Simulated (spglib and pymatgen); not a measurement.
Space group P6₃/mmc (No. 194); a = b = 3.2054 Å, c = 11.2256 Å, α = β = 90.00°, γ = 120.00°

| atom | site | symmetry | x | y | z |
|---|---|---|---|---|---|
| Ti | 4f | 3m. | 0.3333 | 0.6667 | 0.0992 |
| C | 2a | -3m. | 0.0000 | 0.0000 | 0.0000 |
| S | 2d | -6m2 | 0.6667 | 0.3333 | 0.2500 |

**Question.** List all atoms of the conventional cell.

**Answer.** 8 atoms, in fractional coordinates:

```csv
atom,x,y,z
Ti,0.3333,0.6667,0.0992
Ti,0.3333,0.6667,0.4008
Ti,0.6667,0.3333,0.5992
Ti,0.6667,0.3333,0.9008
C,0.0000,0.0000,0.0000
C,0.0000,0.0000,0.5000
S,0.3333,0.6667,0.7500
S,0.6667,0.3333,0.2500
```

Coordinates from mp-3732 of the Materials Project (computed, not measured). (spglib and pymatgen; tolerance 0.01 Å.)
